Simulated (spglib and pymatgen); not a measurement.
Simulated powder pattern, Cu Kα, λ = 1.54184 Å (kinematic, ideal powder, no thermal factors, no anomalous dispersion; the 14 strongest lines at most, above 1 %, up to 2θ = 90°):

```tsv
2θ (°)	I/Imax (%)
26.14	11
26.97	13
35.30	88
35.99	18
36.65	100
38.56	23
41.62	42
43.88	20
44.97	20
58.03	14
62.93	15
71.87	11
72.70	13
77.92	14
```

Task: Which structure gives this pattern?
A) ZnS, P6₃mc (No. 186), a = b = 3.8089 Å, c = 12.4526 Å, α = β = 90.00°, γ = 120.00°
B) ZnSe, F-43m (No. 216), a = b = c = 5.6649 Å, α = β = γ = 90.00°
C) DyZn3, Pnma (No. 62), a = 6.6112 Å, b = 4.3395 Å, c = 9.9821 Å, α = β = γ = 90.00°
D) DyZn, Pm-3m (No. 221), a = b = c = 3.5450 Å, α = β = γ = 90.00°

Result: C, DyZn3, Pnma (No. 62), a = 6.6112 Å, b = 4.3395 Å, c = 9.9821 Å, α = β = γ = 90.00°

Other candidates: ZnSe, DFT-relaxed, Materials Project mp-1190; DyZn, DFT-relaxed, Materials Project mp-2303; ZnS, DFT-relaxed, Materials Project mp-10281.

Coordinates from mp-30626 of the Materials Project (computed, not measured). By spglib and pymatgen, symprec 0.01 Å.
